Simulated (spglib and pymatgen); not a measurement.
**GdScS3 in Pnma**

```cif
data_Gd4S12Sc4
_chemical_formula_sum 'Gd4 Sc4 S12'
_space_group_name_H-M_alt 'Pnma'
_space_group_IT_number 62
_space_group_name_Hall '-P 2ac 2n'
_cell_length_a 7.06362
_cell_length_b 9.53369
_cell_length_c 6.41369
_cell_angle_alpha 90.000
_cell_angle_beta 90.000
_cell_angle_gamma 90.000
loop_
_space_group_symop_operation_xyz
  'x, y, z'
  '-x, -y, -z'
  '-x+1/2, -y, z+1/2'
  'x+1/2, y, -z+1/2'
  'x+1/2, -y+1/2, -z+1/2'
  '-x+1/2, y+1/2, z+1/2'
  '-x, y+1/2, -z'
  'x, -y+1/2, z'
loop_
_atom_site_label
_atom_site_type_symbol
_atom_site_symmetry_multiplicity
_atom_site_Wyckoff_symbol
_atom_site_fract_x
_atom_site_fract_y
_atom_site_fract_z
_atom_site_occupancy
Gd1 Gd 4 c 0.10063 0.25000 0.03968 1
Sc1 Sc 4 b 0.00000 0.00000 0.50000 1
S1 S 8 d 0.31532 0.06830 0.32402 1
S2 S 4 c 0.04516 0.75000 0.35996 1
```

**Question.** How many optical modes are there at Γ, of which symmetry, and which show in IR and Raman spectra?

**Answer.** Point group mmm, 20 atoms in the primitive cell, 60 modes. Γ = 7Ag + 5B1g + 7B2g + 5B3g + 8Au + 10B1u + 8B2u + 10B3u. Acoustic: B1u + B2u + B3u. IR active: 9B1u + 7B2u + 9B3u. Raman active: 7Ag + 5B1g + 7B2g + 5B3g. Silent: 8Au. (Labels as in phonopy's character tables, standard setting.)

**Question.** Can this crystal be polar, piezoelectric or chiral, and how many independent tensor components has it?

**Answer.** 
```
Quantity                                                                               Result
------------------------  -------------------------------------------------------------------
Point group                                                                               mmm
Centre of inversion                                                                       yes
Chiral (Sohncke) group                                                                     no
Spontaneous polarisation                                                            forbidden
Dielectric tensor                                       3 independent; non-zero ε11, ε22, ε33
Piezoelectric tensor                                                                 all zero
Elastic tensor            9 independent; non-zero C11, C12, C13, C22, C23, C33, C44, C55, C66
```

(Cartesian frame: a along x, b in the xy plane; Voigt indices.)

Structure: Materials Project mp-510490, relaxed with DFT. Analysis: spglib and pymatgen, 0.01 Å.
